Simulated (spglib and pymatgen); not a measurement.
# Ni7Te6(ClO9)2 structure problem

The cell below is in an arbitrary setting: basis, origin, orientation and order of atoms are not standard.

```
CELL_PARAMETERS angstrom
      5.65025    -3.26218    -4.54116
      0.00000     6.52435     9.08232
     -5.65025    -3.26218     9.08232
ATOMIC_POSITIONS crystal
  Cl 0.28061 0.37498 0.03607
  Cl 0.68963 0.78400 0.44509
  Ni 0.77705 0.12048 0.86053
  Ni 0.69507 0.71048 0.69959
  Ni 0.98512 0.07949 0.74058
  Ni 0.27517 0.44850 0.78157
  Ni 0.43309 0.19944 0.10959
  Ni 0.53715 0.95954 0.37157
  Ni 0.19319 0.03850 0.62063
  O  0.86454 0.38064 0.24630
  O  0.11714 0.58521 0.66803
  O  0.26224 0.15204 0.43943
  O  0.98577 0.14597 0.52954
  O  0.40785 0.29053 0.88579
  O  0.98447 0.01301 0.95162
  O  0.27426 0.49670 0.57939
  O  0.37360 0.91830 0.70746
  O  0.56239 0.86845 0.59537
  O  0.43984 0.11261 0.32337
  O  0.85310 0.57377 0.81313
  O  0.85281 0.22470 0.67410
  O  0.59664 0.24068 0.77370
  O  0.69598 0.66228 0.90177
  O  0.70800 0.00694 0.04173
  O  0.10570 0.77834 0.23486
  O  0.53040 0.04637 0.15779
  O  0.11743 0.93428 0.80706
  Te 0.38033 0.88575 0.03456
  Te 0.20243 0.78452 0.54684
  Te 0.58991 0.27323 0.44660
  Te 0.76781 0.37446 0.93432
  Te 0.17787 0.37347 0.44561
  Te 0.79237 0.78551 0.03555
```

### Question
Find the space group, the conventional cell and the occupied Wyckoff positions.

### Answer
Trigonal, point group -3, Pearson symbol hR33; the primitive cell holds 33 atoms. Sites, in one of the equivalent choices of origin:

Space group R-3, hexagonal axes (No. 148); a = b = 11.301 Å, c = 13.623 Å, α = β = 90.00°, γ = 120.00°

```csv
atom,site,symmetry,x,y,z
Ni,18f,1,0.0567,0.1924,0.3233
Ni,3b,-3.,0.0000,0.0000,0.5000
Te,18f,1,0.2045,0.3078,0.1018
Cl,6c,3.,0.0000,0.0000,0.2045
O,18f,1,0.4408,0.0096,0.0924
O,18f,1,0.3173,0.0564,0.2552
O,18f,1,0.1631,0.1144,0.4034
```

Coordinates from mp-555442 of the Materials Project (computed, not measured). (spglib and pymatgen; tolerance 0.01 Å.)
